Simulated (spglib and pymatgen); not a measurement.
Simulated powder pattern, Fe Kα, λ = 1.93735 Å (kinematic, ideal powder, no thermal factors, no anomalous dispersion; the 14 strongest lines at most, above 1 %, up to 2θ = 90°):

| 2θ (°) | I/Imax (%) |
|---|---|
| 24.73 | 45 |
| 25.08 | 48 |
| 27.97 | 100 |
| 35.51 | 21 |
| 45.58 | 27 |
| 46.00 | 26 |
| 51.35 | 11 |
| 51.47 | 35 |
| 57.38 | 22 |
| 57.80 | 44 |
| 57.91 | 7.7 |
| 59.25 | 11 |
| 70.54 | 6.6 |
| 71.28 | 6.4 |

Problem. To which candidate does the pattern belong?
A. ScBC, P6₃/mmc (No. 194), a = b = 2.9162 Å, c = 7.3161 Å, α = β = 90.00°, γ = 120.00°
B. Ca(BC3)2, Fmm2 (No. 42), a = 5.1672 Å, b = 8.9241 Å, c = 9.0484 Å, α = β = γ = 90.00°
C. DyB2C, P4₂/mbc (No. 135), a = b = 6.7834 Å, c = 7.4622 Å, α = β = γ = 90.00°
D. TbB2C, P4₂/mbc (No. 135), a = b = 6.7971 Å, c = 7.5313 Å, α = β = γ = 90.00°

Solution. B, Ca(BC3)2, Fmm2 (No. 42), a = 5.1672 Å, b = 8.9241 Å, c = 9.0484 Å, α = β = γ = 90.00°

Other candidates: TbB2C, DFT-relaxed, Materials Project mp-15707; DyB2C, DFT-relaxed, Materials Project mp-15644; ScBC, DFT-relaxed, Materials Project mp-1232372.

Coordinates from mp-1227328 of the Materials Project (computed, not measured). Analysis: spglib and pymatgen, 0.01 Å.
